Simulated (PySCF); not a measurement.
Gas-phase reaction: GeSe + 3 F2 = SeF4 + GeF2

Method: PySCF energies plus ideal-gas RRHO corrections (1 bar). † marks an energy on the PBE0/def2-TZVP geometry and frequencies; other levels use their own. MP2 and CCSD(T) freeze the core. All species are closed-shell singlets. B3LYP is the form with VWN-RPA correlation. Ge, Se: all electrons, no relativistic terms. MP2 isn't extrapolated to the basis-set limit. CCSD(T) isn't extrapolated to the basis-set limit.

```
level                ΔH°(298 K), kJ
-------------------  --------------
B3LYP/def2-TZVP†              -1427
CCSD(T)/def2-SVP†             -1279
CCSD(T)/def2-TZVPP†               ?
HF/def2-TZVP†                     ?
M06-2X/def2-TZVP†             -1504
MP2/def2-SVP†                 -1370
PBE/def2-SVP                      ?
r2SCAN/def2-TZVP†             -1467
LDA/def2-TZVP†                -1527
ωB97M-V/def2-TZVP†                ?
```

**Question.** Fill in the missing entries.

**Answer.** 
- CCSD(T)/def2-TZVPP†, ΔH°(298 K), kJ: -1406
- HF/def2-TZVP†, ΔH°(298 K), kJ: -1483
- PBE/def2-SVP, ΔH°(298 K), kJ: -1349
- ωB97M-V/def2-TZVP†, ΔH°(298 K), kJ: -1467
